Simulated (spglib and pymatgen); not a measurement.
NbSb2: one structure

This cell was written in a non-standard basis with a shifted origin.

```xyz
6
Lattice="0.9348 1.8415 7.2773 -4.2138 0.0000 7.2773 0.9348 -1.8415 7.2773" Properties=species:S:1:pos:R:3 pbc="T T T"
Nb    -1.7760     0.8879     7.5952
Nb    -0.2469     0.8879    10.3707
Sb    -0.2848     0.8879     5.0843
Sb     0.4292    -0.9536     8.1829
Sb    -2.4521    -0.9536     9.7829
Sb    -1.7381     0.8879    12.8816
```

### Question
Determine the space group and list the independent atoms.

### Answer
Monoclinic, point group 2/m, Pearson symbol mS12; the primitive cell holds 6 atoms. Sites, in one of the equivalent choices of origin:

Space group C2/m (No. 12); a = 10.2972 Å, b = 3.6829 Å, c = 8.4092 Å, α = 90.00°, β = 120.07°, γ = 90.00°

```json
[
 {"atom": "Nb", "site": "4i", "symmetry": "m", "x": "0.1523", "y": "0.0000", "z": "0.1907"},
 {"atom": "Sb", "site": "4i", "symmetry": "m", "x": "0.4051", "y": "0.0000", "z": "0.1099"},
 {"atom": "Sb", "site": "4i", "symmetry": "m", "x": "0.1487", "y": "0.0000", "z": "0.5357"}
]
```

The structure is the DFT-relaxed one (GGA, GGA+U or r2SCAN) of Materials Project entry mp-1969. By spglib and pymatgen, symprec 0.01 Å.
